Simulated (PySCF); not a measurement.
Gas-phase reaction: 2 Sb2 = Sb4

Computed with PySCF and rigid-rotor harmonic-oscillator thermochemistry at 1 bar. † marks an energy on the PBE0/def2-TZVP geometry and frequencies. CCSD(T) freezes the core. All species are closed-shell singlets. Sb: scalar-relativistic def2 core potential, no spin-orbit coupling. CCSD(T) isn't extrapolated to the basis-set limit; its ΔH°(298 K) is -206.2 kJ in def2-SVP and -271.7 kJ in def2-TZVPP. The harmonic model lacks anharmonicity and excited electronic states, which grow with temperature; levels with a mode under 35 cm⁻¹ are left out.

ΔH° and ΔS° at 298 K: CCSD(T)/def2-SVP† -206 kJ, -153 J/K; HF/def2-TZVP† -247 kJ, -153 J/K; M06-2X/def2-TZVP† -334 kJ, -153 J/K.

Q: With the heat capacities included, give log10 K (1 bar) at 600, 800, 1200, 1600, 1800 K from CCSD(T)/def2-SVP†, HF/def2-TZVP†, M06-2X/def2-TZVP†.

A: 
```tsv
T (K)	CCSD(T)/def2-SVP†	HF/def2-TZVP†	M06-2X/def2-TZVP†
600	10.0	13.6	21.2
800	5.6	8.3	14.0
1200	1.3	3.0	6.8
1600	-0.9	0.4	3.3
1800	-1.6	-0.4	2.1
```
